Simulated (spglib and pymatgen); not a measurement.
Simulated powder pattern, Co Kα, λ = 1.79026 Å (kinematic, ideal powder, no thermal factors, no anomalous dispersion; the 14 strongest lines at most, above 1 %, up to 2θ = 90°):

```json
[
 {"2θ (°)": "16.15", "I/Imax (%)": "27"},
 {"2θ (°)": "28.17", "I/Imax (%)": "6.2"},
 {"2θ (°)": "32.64", "I/Imax (%)": "8.4"},
 {"2θ (°)": "33.39", "I/Imax (%)": "19"},
 {"2θ (°)": "36.79", "I/Imax (%)": "100"},
 {"2θ (°)": "37.30", "I/Imax (%)": "3.4"},
 {"2θ (°)": "47.39", "I/Imax (%)": "32"},
 {"2θ (°)": "56.04", "I/Imax (%)": "6.5"},
 {"2θ (°)": "58.25", "I/Imax (%)": "25"},
 {"2θ (°)": "61.92", "I/Imax (%)": "22"},
 {"2θ (°)": "68.83", "I/Imax (%)": "14"},
 {"2θ (°)": "70.13", "I/Imax (%)": "4.9"},
 {"2θ (°)": "70.91", "I/Imax (%)": "14"},
 {"2θ (°)": "78.28", "I/Imax (%)": "7.1"}
]
```

**Question.** To which candidate does the pattern belong?
A. Rb2TeBr6, I4/m (No. 87), a = b = 7.6442 Å, c = 10.9781 Å, α = β = γ = 90.00°
B. Rb2SnBr6, Fm-3m (No. 225), a = b = c = 10.7822 Å, α = β = γ = 90.00°
C. RbNiBr3, P6₃/mmc (No. 194), a = b = 7.3562 Å, c = 6.2321 Å, α = β = 90.00°, γ = 120.00°
D. Rb2NiP2, Cmcm (No. 63), a = 6.6705 Å, b = 14.0574 Å, c = 5.7350 Å, α = β = γ = 90.00°

**Answer.** C, RbNiBr3, P6₃/mmc (No. 194), a = b = 7.3562 Å, c = 6.2321 Å, α = β = 90.00°, γ = 120.00°

Other candidates: Rb2TeBr6, DFT-relaxed, Materials Project mp-570324; Rb2NiP2, DFT-relaxed, Materials Project mp-1205511; Rb2SnBr6, DFT-relaxed, Materials Project mp-569028.

Coordinates from mp-27409 of the Materials Project (computed, not measured). By spglib and pymatgen, symprec 0.01 Å.
